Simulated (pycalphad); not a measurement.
Computed with pycalphad from the COST 507 light-alloy database (1999), at 1 atm. The data set is of 1999 and partly superseded. Amounts are mole fractions of atoms.

Task: Compare equilibrium and Scheil-Gulliver solidification of Zr-8.67Al (at.%).

Result: Both start at the liquidus, 1743 °C. In full equilibrium the last liquid goes at 1593 °C (range 150 K), and at 1557 °C the alloy holds bcc. With no diffusion in the solid (Scheil-Gulliver, steps of 4 K) the liquid lasts to an invariant point at 1376 °C (range 367 K), where the last 0.07 of it freezes; the solid then holds bcc 0.97, AL3ZR5 0.03.

| last step ahead of the change, T (°C) | liquid left there | liquid composition there (at.%) | solids forming below it |
|---|---|---|---|
| 1743 | 1.00 | 8.7 Al | bcc |
| 1376 | 0.07 | 29.8 Al | AL3ZR5 + bcc |
Solids once formed stay as they are in this model, so peritectic reactions do not proceed; the changes are located to one step.
